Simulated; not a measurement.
Someone proposes this structure and relaxes it. [C4]+, start arrangement: butterfly.

```xyz
4

C      0.0000     0.7565    -0.3253
C      1.1348     0.0000     0.3253
C      0.0000    -0.7565    -0.3253
C     -1.1348     0.0000     0.3253
```
Charge +1, spin multiplicity 2.

### Question
Describe the outcome of relaxing it with PBE-D3(BJ)/def2-TZVP, unrestricted.

### Answer
After 9 energy evaluations the energy has fallen by 119.5 kJ/mol and the network of the start is kept, and the end is three-dimensional, 5 bonds (2 C with 2 neighbours, 2 C with 3 neighbours). The end point (C2v): first-order saddle, 1210i cm⁻¹. The lowest imaginary mode moves mainly C2, C4, C1, C3. The symmetry of the start probably held the run here.
Followed downhill from there, the structure relaxes by a further 44.1 kJ/mol and now the bonds are those of the previous point: planar, 5 bonds (2 C with 2 neighbours, 2 C with 3 neighbours) (now against before: C–C 1.44/1.69 against 1.42/1.45 Å; sorted bond angles differing by up to 10°, perhaps another electronic state). The end point (D2h): minimum.

Final geometry:
Distances (Å): C1–C2 1.443, C1–C3 1.691, C1–C4 1.443, C2–C3 1.443, C3–C4 1.443; angles (°): C2–C1–C3 54.1, C2–C1–C4 108.3, C3–C1–C4 54.1, C1–C2–C3 71.7, C1–C3–C2 54.1, C1–C3–C4 54.1, C2–C3–C4 108.3, C1–C4–C3 71.7.

At the end point <S²> = 0.75. The multiplicity was held at 2; other spin states were not compared, and one may lie lower. At the first point: <S²> is 1.17 against 0.75 for a pure state, so the energy is that of a mixture of spin states. Bonds are judged by distance (1.2 times the sum of covalent radii, 1.32 for bridging hydrogen, 1.5 where pieces are held stiffly; atoms across a flat four-ring of two O, N, S or halogen bridges, and doubly bridged s-block atoms, are not joined).
